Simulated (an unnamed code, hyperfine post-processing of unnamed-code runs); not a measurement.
# Reading the 31P spectrum of NaNiP2HO7

Calculated values: DFT, r2SCAN, plane-wave PAW, default files (PAW set soft_2), collinear spin, scalar-relativistic (unnamed code), contact and point-dipole shifts scaled to 340 K with Θ = 0 K (a pure Curie law); spin-only moments, above the ordering temperature.

```
Ni P Na O H
1.0
     6.53200    0.00000    0.00000
     0.17196    6.54138    0.00000
     2.52475    0.60831    6.11267
Ni P Na O H
2 4 2 14 2
Direct
  0.71252 0.35667 0.88840
  0.28748 0.64333 0.11160
  0.73742 0.85952 0.78422
  0.26258 0.14048 0.21578
  0.15830 0.62116 0.63664
  0.84170 0.37884 0.36336
  0.31879 0.16514 0.73420
  0.68121 0.83486 0.26580
  0.32545 0.62252 0.40586
  0.67455 0.37748 0.59414
  0.75949 0.03934 0.90082
  0.24051 0.96066 0.09918
  0.61721 0.90409 0.62885
  0.38279 0.09591 0.37115
  0.04080 0.42096 0.74558
  0.95920 0.57904 0.25442
  0.27601 0.69442 0.78538
  0.72399 0.30558 0.21462
  0.98368 0.79476 0.63361
  0.01632 0.20524 0.36639
  0.63490 0.66973 0.94931
  0.36510 0.33027 0.05069
  0.42378 0.77995 0.70416
  0.57622 0.22005 0.29584
```

31P MAS at 2.35 T (40.5 MHz), 20 kHz, 340 K; contact and dipolar shift alone, no orbital or quadrupolar part; lines under 1.5 % of the strongest are left out. NMR lines, with heights relative to the strongest:

| position (ppm) | intensity |
| --- | --- |
| 1488.9 | 5.3 |
| 1982.3 | 97 |
| 2475.6 | 4.9 |
| 3524.4 | 3.8 |
| 4017.7 | 100 |
| 4511.0 | 4.1 |

**Question.** Which lines are isotropic ones rather than spinning sidebands, and which P atoms give them?

Sidebands are spaced by 493 ppm (the spinning rate over the resonance of 40.5 MHz). An isotropic line need not be the tallest: it is the area-weighted centre of its own family of sidebands, and the one that stays put when the rate is changed. Isotropic shifts: 1982 ppm for atom 3 and the 1 atom equivalent to it (3 Ni through links of 120 to 125° (2) and 139° (1)), reduced anisotropy 395 ppm; 4018 ppm for atom 5 and the 1 atom equivalent to it (3 Ni through links of 130 to 131° (2) and 143° (1)), reduced anisotropy -342 ppm. The families' total areas stand as 1:1; where areas are equal the match rests on the calculation.

Measured cost of this study's runs, whether or not they are used above (unnamed code, NaNiP2HO7, 24 atoms), all on 4 threads of Arm Neoverse V1, shared host:

| run | level | k-mesh | cutoff | runs | wall time |
| --- | --- | --- | --- | --- | --- |
| relaxation of atoms and fields at the nuclei | r2SCAN, spin-polarised | 4×3×3 | 500 eV | 1 | 10 min |
| SCF and fields at the nuclei | r2SCAN, spin-polarised | 4×4×4 | 500 eV | 2 | 2.3 to 3.2 min each |
| SCF and fields at the nuclei | PBEsol+U, spin-polarised | 4×4×4 | 420 eV | 1 | 99 s |
| SCF and fields at the nuclei | PBEsol, spin-polarised | 4×4×4 | 420 eV | 1 | 99 s |
| SCF and fields at the nuclei (altered settings) | PBEsol, spin-polarised | 5×5×5 | 420 eV | 1 | 10 min |

[Logs are printed without paths, hosts, clocks, repeated set-up lines and the standing remarks that a program may print on its own settings, such as how far it seeks lower states.]

[Hosts, paths, dates, database ids (printed as entryN), source tags and the programs' standing remarks are cut or masked in the printed files.]
